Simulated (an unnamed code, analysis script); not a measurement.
# CrSiTe3: magnetic anisotropy by several levels, part 2 of 2

Wanted: the easy axis, the anisotropy energy and the orbital moments of CrSiTe3, with the cost of each level.

unnamed code; LDA, PAW set soft_1 (files made for PBE).

So far. Step 3 (Collinear start 2: antiferro +-): It ends antiferromagnetic, with 2.95 μB on the largest site. Step 5 (Moments along [001], mesh 4×4×4): It ends ferromagnetic, with 3.04 μB on the largest site. The orbital moment of Cr no. 1 has a size of 0.015 μB.

**6. Moments along [100], mesh 4×4×4**

Level of this step: unnamed-code DFT on spinors with self-consistent spin-orbit coupling, moments typed along an axis; LDA, PAW set soft_1; PAW set soft_1 (unnamed code).

The input, input.yaml:

```yaml
crystal:
  lattice:
    - [3.4152614328, 1.9718021076, 7.2576780084]
    - [-3.4152614328, 1.9718021076, 7.2576780084]
    - [0.0, -3.9436042152, 7.2576780084]
  atoms:
    - { symbol: Cr, position: [0.6661873, 0.6661873, 0.6661873], spin: 3.03, spin_axis: [-0.5, 0.866025, 0.0] }
    - { symbol: Cr, position: [0.3338127, 0.3338127, 0.3338127], spin: 3.03, spin_axis: [-0.5, 0.866025, 0.0] }
    - { symbol: Si, position: [0.05220242, 0.05220242, 0.05220242] }
    - { symbol: Si, position: [0.94779758, 0.94779758, 0.94779758] }
    - { symbol: Te, position: [0.72118351, 0.07765044, 0.43974779] }
    - { symbol: Te, position: [0.43974779, 0.72118351, 0.07765044] }
    - { symbol: Te, position: [0.07765044, 0.43974779, 0.72118351] }
    - { symbol: Te, position: [0.92234956, 0.56025221, 0.27881649] }
    - { symbol: Te, position: [0.56025221, 0.27881649, 0.92234956] }
    - { symbol: Te, position: [0.27881649, 0.92234956, 0.56025221] }
kpoints:
  mp_grid: { grid: [4, 4, 4] }
hamiltonian:
  xc: lda
  pseudopotentials: { kind: paw_fr, paw: { folder: soft_1 }, xc_functional: pbe }
scf:
  occupations: { method: fermi_dirac, width: 0.05 }
  max_iter: 120
  convergence: { dr2_threshold: 1.0e-08 }
  lower_state_search: "off"
basis:
  ecutwfc: 420.0
magnetization:
  noncollinear: true
  spin_orbit: true
output:
  hubbard: { sites: [{ species: Cr, l: d }] }
```

Launch:

```console
> dft run input.yaml --threads 2 --pin off --max-ram 4096MiB --backend cpu --events-out ev --progress --plain --runs-dir out
```

Numbers of over 12 decimals in the logs are rounded to 6 here.

Output:

```text
[...]
Crystal: 10 atoms, lattice volume = 293.249 Å³
Basis set: ecut = 420 eV, 5713 PW (Γ)
Bands: 160, of which v1, the nominal top of the filled ones, is band 132 counted from 1 (131 counted from 0)
Symmetry: 2 space group operations
[...]
k-points: 36 of 64
Projection manifold: j_resolved (fully-relativistic pseudo-atomic orbitals)
[...]
k-point 35: bands = [... 128 lower, 7.1166, 7.1167, 7.5971, 7.5971, 8.1614, 8.1616, 8.8444, 8.8524, ... 24 higher]
--- Occupation matrices: 2 shells (Löwdin-built; ε = 2.00e-2, provisional) ---
  Cr0 d_3D: site group C3 (3)
  Cr0 d_3D spinor Tr n = 4.9802  λ = 0.070 0.070 0.088 0.308 0.309 0.600 0.600 0.976 0.976 0.983  [3× z2 0.33 E1/2(0.67) | 2× yz 0.35 A3/2(0.50) | 2× xz 0.36 E1/2(0.50) | 3× z2 0.33 E1/2(0.66)]
  Cr1 d_3D: site group C3 (3)
[...]
[key lines of the parts left out:]
SCF converged after 14 iterations
Magnetization: |M| = 6.0213 μB,  M = (-3.0110, +5.2144, -0.0000) μB
Free energy (F): -48843.147192 eV
Fermi energy:    7.766030 eV
```

The job ended after 9.5 min (2 threads of Arm Neoverse V2, shared host; peak memory 3.4 GiB).

It ends ferromagnetic, with 3.04 μB on the largest site. The orbital moment of Cr no. 1 has a size of 0.054 μB.

**7. Moments along [120], mesh 4×4×4**

Edit input.yaml of step 6 so:

```diff
@@ -6,4 +6,4 @@
   atoms:
-    - { symbol: Cr, position: [0.6661873, 0.6661873, 0.6661873], spin: 3.03, spin_axis: [-0.5, 0.866025, 0.0] }
-    - { symbol: Cr, position: [0.3338127, 0.3338127, 0.3338127], spin: 3.03, spin_axis: [-0.5, 0.866025, 0.0] }
+    - { symbol: Cr, position: [0.6661873, 0.6661873, 0.6661873], spin: 3.03, spin_axis: [0.866025, 0.5, 0.0] }
+    - { symbol: Cr, position: [0.3338127, 0.3338127, 0.3338127], spin: 3.03, spin_axis: [0.866025, 0.5, 0.0] }
     - { symbol: Si, position: [0.05220242, 0.05220242, 0.05220242] }
```

Output:

```text
[...]
Crystal: 10 atoms, lattice volume = 293.249 Å³
Basis set: ecut = 420 eV, 5713 PW (Γ)
Bands: 160, of which v1, the nominal top of the filled ones, is band 132 counted from 1 (131 counted from 0)
Symmetry: 2 space group operations
[...]
k-points: 36 of 64
Projection manifold: j_resolved (fully-relativistic pseudo-atomic orbitals)
[...]
k-point 35: bands = [... 128 lower, 7.1166, 7.1167, 7.5971, 7.5971, 8.1614, 8.1616, 8.8445, 8.8524, ... 24 higher]
--- Occupation matrices: 2 shells (Löwdin-built; ε = 2.00e-2, provisional) ---
  Cr0 d_3D: site group C3 (3)
  Cr0 d_3D spinor Tr n = 4.9802  λ = 0.070 0.070 0.088 0.308 0.309 0.600 0.600 0.976 0.976 0.983  [3× z2 0.33 E1/2(0.67) | 2× xz 0.35 A3/2(0.50) | 2× yz 0.36 E1/2(0.50) | 3× z2 0.33 E1/2(0.66)]
  Cr1 d_3D: site group C3 (3)
[...]
[key lines of the parts left out:]
SCF converged after 14 iterations
Magnetization: |M| = 6.0213 μB,  M = (+5.2144, +3.0110, +0.0000) μB
Free energy (F): -48843.147192 eV
Fermi energy:    7.766030 eV
```

The job ended after 9.4 min (2 threads; peak memory 3.4 GiB; 19 min of CPU time).

It ends ferromagnetic, with 3.04 μB on the largest site. The orbital moment of Cr no. 1 has a size of 0.054 μB.

**8. Moments along [001], mesh 5×5×5**

The anisotropy is a small difference of large sums over k, so the mesh is changed to 5×5×5.

Edit input.yaml of step 7 so:

```diff
@@ -6,4 +6,4 @@
   atoms:
-    - { symbol: Cr, position: [0.6661873, 0.6661873, 0.6661873], spin: 3.03, spin_axis: [0.866025, 0.5, 0.0] }
-    - { symbol: Cr, position: [0.3338127, 0.3338127, 0.3338127], spin: 3.03, spin_axis: [0.866025, 0.5, 0.0] }
+    - { symbol: Cr, position: [0.6661873, 0.6661873, 0.6661873], spin: 3.03, spin_axis: [0.0, 0.0, -1.0] }
+    - { symbol: Cr, position: [0.3338127, 0.3338127, 0.3338127], spin: 3.03, spin_axis: [0.0, 0.0, -1.0] }
     - { symbol: Si, position: [0.05220242, 0.05220242, 0.05220242] }
@@ -17,3 +17,3 @@
 kpoints:
-  mp_grid: { grid: [4, 4, 4] }
+  mp_grid: { grid: [5, 5, 5] }
 hamiltonian:
```

Output:

```text
[...]
Crystal: 10 atoms, lattice volume = 293.249 Å³
Basis set: ecut = 420 eV, 5713 PW (Γ)
Bands: 160, of which v1, the nominal top of the filled ones, is band 132 counted from 1 (131 counted from 0)
Symmetry: 6 space group operations
[...]
k-points: 23 of 125
Projection manifold: j_resolved (fully-relativistic pseudo-atomic orbitals)
[...]
k-point 2: bands = [... 128 lower, 6.7646, 6.8652, 6.9392, 7.1668, 8.1154, 8.1403, 8.5306, 8.6917, ... 24 higher]
  k-point 22: bands = [... 128 lower, 6.7102, 7.0422, 7.1666, 7.3010, 8.1894, 8.3787, 8.4336, 8.7517, ... 24 higher]
--- Occupation matrices: 2 shells (Löwdin-built; ε = 2.00e-2, provisional) ---
  Cr0 d_3D: site group C3 (3)
[...]
Cr1 d_3D: site group C3 (3)
[...]
[key lines of the parts left out:]
SCF converged after 15 iterations
Magnetization: |M| = 6.0260 μB,  M = (+0.0000, -0.0000, -6.0260) μB
Free energy (F): -48843.147951 eV
Fermi energy:    7.730038 eV
```

The job ended after 6.6 min (2 threads; peak memory 2.8 GiB).

It ends ferromagnetic, with 3.04 μB on the largest site. The orbital moment of Cr no. 1 has a size of 0.015 μB.

**9. Moments along [120], mesh 5×5×5**

Edit input.yaml of step 8 so:

```diff
@@ -6,4 +6,4 @@
   atoms:
-    - { symbol: Cr, position: [0.6661873, 0.6661873, 0.6661873], spin: 3.03, spin_axis: [0.0, 0.0, -1.0] }
-    - { symbol: Cr, position: [0.3338127, 0.3338127, 0.3338127], spin: 3.03, spin_axis: [0.0, 0.0, -1.0] }
+    - { symbol: Cr, position: [0.6661873, 0.6661873, 0.6661873], spin: 3.03, spin_axis: [0.866025, 0.5, 0.0] }
+    - { symbol: Cr, position: [0.3338127, 0.3338127, 0.3338127], spin: 3.03, spin_axis: [0.866025, 0.5, 0.0] }
     - { symbol: Si, position: [0.05220242, 0.05220242, 0.05220242] }
```

Output:

```text
Engine: dft, aarch64-unknown-linux-gnu
Pseudopotentials: kind: paw_fr
Pseudopotential: Cr, paw, valence charge 14, recommended cutoff 420 eV (normal), soft_1/Cr.paw
Pseudopotential: Si, paw, valence charge 4, recommended cutoff 420 eV (normal), soft_1/Si.paw
Pseudopotential: Te, paw, valence charge 16, recommended cutoff 420 eV (normal), soft_1/Te.paw
Functional definition: SPW92
  exchange = slater_x
  correlation = pw_c
Crystal: 10 atoms, lattice volume = 293.249 Å³
Basis set: ecut = 420 eV, 5713 PW (Γ)
[...]
SCF iter  15: F=-48843.147427 eV  HF=-48843.147427 eV  |F-HF|=1.48e-9  |Δ(HF+E_count)|=   1.06e-8  Δρ=8.94e-7  dr2=4.08e-9  dr2_m=3.21e-11  ethr=7.58e-12  |M|=6.02e0 ∫|m|=7.50e0 μB  |m|>n=0.0e0 m-floor=0.0e0 τ_xc=8.4e-17  β_m=0.90  ⟨swp⟩=13.5  Hψ=43035  notcnv=0
iter 16 met the thresholds in force, and the SCF goes on: an eigenvalue changes by 5.59 meV, over its tolerance of 3.16 meV (output.eigenvalues, Limitations)
SCF iter  16: F=-48843.147427 eV  HF=-48843.147427 eV  |F-HF|=4.29e-10  |Δ(HF+E_count)|=  3.57e-10  Δρ=4.50e-7  dr2=1.34e-9  dr2_m=9.99e-11  ethr=3.09e-12  |M|=6.02e0 ∫|m|=7.50e0 μB  |m|>n=0.0e0 m-floor=0.0e0 τ_xc=8.6e-17  β_m=0.95  ⟨swp⟩=1.0  Hψ=27009  notcnv=0
```

Elapsed: 20 min, on 2 threads; peak memory 3.8 GiB.

The run was cut off at the time left to it in the session, and no result is taken from it.

**10. Moments 45 degrees from [001], mesh 5×5×5**

Edit input.yaml of step 9 so:

```diff
@@ -6,4 +6,4 @@
   atoms:
-    - { symbol: Cr, position: [0.6661873, 0.6661873, 0.6661873], spin: 3.03, spin_axis: [0.866025, 0.5, 0.0] }
-    - { symbol: Cr, position: [0.3338127, 0.3338127, 0.3338127], spin: 3.03, spin_axis: [0.866025, 0.5, 0.0] }
+    - { symbol: Cr, position: [0.6661873, 0.6661873, 0.6661873], spin: 3.03, spin_axis: [-0.353553, 0.612372, -0.707107] }
+    - { symbol: Cr, position: [0.3338127, 0.3338127, 0.3338127], spin: 3.03, spin_axis: [-0.353553, 0.612372, -0.707107] }
     - { symbol: Si, position: [0.05220242, 0.05220242, 0.05220242] }
```

Output:

```text
Engine: dft, aarch64-unknown-linux-gnu
Pseudopotentials: kind: paw_fr
Pseudopotential: Cr, paw, valence charge 14, recommended cutoff 420 eV (normal), soft_1/Cr.paw
Pseudopotential: Si, paw, valence charge 4, recommended cutoff 420 eV (normal), soft_1/Si.paw
Pseudopotential: Te, paw, valence charge 16, recommended cutoff 420 eV (normal), soft_1/Te.paw
Functional definition: SPW92
  exchange = slater_x
  correlation = pw_c
Crystal: 10 atoms, lattice volume = 293.249 Å³
Basis set: ecut = 420 eV, 5713 PW (Γ)
[...]
SCF iter  12: F=—  HF=-48843.147745 eV  |F-HF|=—  |Δ(HF+E_count)|=   1.87e-5  Δρ=4.35e-5  dr2=8.87e-6  dr2_m=2.29e-6  ethr=6.60e-9  |M|=6.02e0 ∫|m|=7.50e0 μB  |m|>n=0.0e0 m-floor=0.0e0 τ_xc=1.1e-16  β_m=0.82  ⟨swp⟩=5.2  Hψ=31041  notcnv=0  defer=787
SCF iter  13: F=—  HF=-48843.147832 eV  |F-HF|=—  |Δ(HF+E_count)|=   8.76e-5  Δρ=4.87e-5  dr2=1.97e-6  dr2_m=2.25e-6  ethr=6.60e-9  |M|=6.03e0 ∫|m|=7.50e0 μB  |m|>n=0.0e0 m-floor=0.0e0 τ_xc=8.9e-17  β_m=0.52  ⟨swp⟩=6.0  Hψ=34756  notcnv=0  defer=787
```

Wall time 18 min (2 threads); peak memory 3.8 GiB.

The run was cut off at the time left to it in the session, and no result is taken from it.

The spin–orbit runs not shown (2) differ from those above in the direction alone.

**11. The ladder**

Moments typed 45 degrees from [001] turned away from that direction in at least one run, so that direction is left out.

Directions (Cartesian, up to a sign that does not matter): [001] = (0, 0, -1); [100] = (-0.5, 0.866, 0); [120] = (0.866, 0.5, 0).

Energies by direction:

| method | basis | mesh | smearing (eV) | E [001] (meV/cell) | E [100] (meV/cell) | E [120] (meV/cell) | cost of the runs that converged (core minutes) |
| --- | --- | --- | --- | --- | --- | --- | --- |
| self-consistent | PAW set soft_1 | 4x4x4 | 0.05 | 0 | 0.5524 | 0.5524 | 83.67 |
| self-consistent | PAW set soft_1 | 5x5x5 | 0.05 | 0 | 0.5239 | - | 50.35 |

Atoms are numbered from 1 in the order of the input (the log counts from 0); those that repeat these sizes, with either sign, are left out. Spin and orbital moments of the d and f shells:

| method | basis | mesh | direction | atom | shell spin along it (μB) | orbital moment along it (μB) |
| --- | --- | --- | --- | --- | --- | --- |
| self-consistent | PAW set soft_1 | 4x4x4 | [001] | Cr no. 1 | 3.289 | 0.0149 |
| self-consistent | PAW set soft_1 | 4x4x4 | [100] | Cr no. 1 | 3.288 | 0.0545 |
| self-consistent | PAW set soft_1 | 4x4x4 | [120] | Cr no. 1 | 3.288 | 0.0545 |
| self-consistent | PAW set soft_1 | 5x5x5 | [001] | Cr no. 1 | 3.288 | 0.015 |
| self-consistent | PAW set soft_1 | 5x5x5 | [100] | Cr no. 1 | 3.287 | 0.0546 |

**12. Summary of results**

```
easy direction among those tried, spin–orbit part        : [001]
hardest less easiest direction, mesh 4x4x4               : 0.552 meV a cell of 10 atoms
orbital moment of Cr no. 1 along its axis, moments [001] : 0.0149 μB
```

**Reading.** The easy direction among those tried is [001], by 0.552 meV a cell against the hardest one tried, on the mesh 4x4x4. On Cr no. 1 the orbital moment's part along the typed axis, for moments [001], is parallel to the spin, 0.45 % of it. The computed spin is that inside the atom's sphere, and the spin state or order of the run can differ from the sample's. Where the measured value is a saturation moment an atom, the cell's net moment is the closer match: 3 μB a magnetic atom. Only a few collinear orders of small cells were compared at the start, and the real order can be another. Magnetic dipole terms are not in these energies. Point dipoles of the size of the site spins, for a spherical sample, add -0.038 meV for «[100]» and -0.038 meV for «[120]» against «[001]», which leaves the lowest direction as it is. In doubt: the program's search for lower states was switched off, so a lower magnetic state than those reached may exist.

Computed beside measured:

```
        quantity  measured  spin moment (collinear run)  spin plus orbital moment (spin–orbit run)
moment (Cr) (μB)       2.8                3.03 (+8.3 %)                              3.05 (+9.1 %)
```

Measured values from arxiv:2305.13268 (2023).

Verdict: For the moment, of the levels listed nearest comes spin moment (collinear run) (+8.3 %) and farthest spin plus orbital moment (spin–orbit run) (+9.1 %). No cell relaxation is part of this session.

[Logs and program files are shortened in this print: banners, set-up blocks, solver, clock and traceback lines can be left out without a mark of their own.]

[Logs are printed without paths, hosts, clocks, repeated set-up lines and the standing remarks that a program may print on its own settings, such as how far it seeks lower states.]

[Hosts, paths, dates, database ids (printed as entryN), source tags and the programs' standing remarks are cut or masked in the printed files.]
